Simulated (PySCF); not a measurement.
A run for PySCF: R-HF/STO-3G on CH6O2Si (SMILES CO[SiH2]O), a point of a torsion scan.

```python
from pyscf import gto, scf, dft, mp
from pyscf.data.elements import chemcore

mol = gto.M(
    atom='''
    C     1.54597736   -0.21689727    0.13290319
    O     0.69298575    0.88197947    0.02313589
    Si   -0.76452341    1.00488947   -0.65265704
    O    -0.64633496    0.60166042   -2.22826505
    H     2.08607645   -0.37119896   -0.80444402
    H     2.26499878   -0.00688564    0.92726030
    H     0.99710887   -1.12837500    0.37859503
    H    -1.74259323    0.10767082   -0.03096709
    H    -1.01950584    2.41953405   -0.45011146
    H    -1.39511329    0.64771651   -2.81381124
    ''',
    basis='sto-3g',
    charge=0, spin=0, verbose=3, max_memory=1800)
mf = scf.RHF(mol)
mf.conv_tol = 1e-8
mf.max_cycle = 100
mf.kernel()
if not mf.converged:
    mf = mf.newton().run(mf.mo_coeff, mf.mo_occ)
```

Program output:

```
converged SCF energy = -474.198126757771
```

The run converged.

Cost: around 0.27 core-seconds (rough).
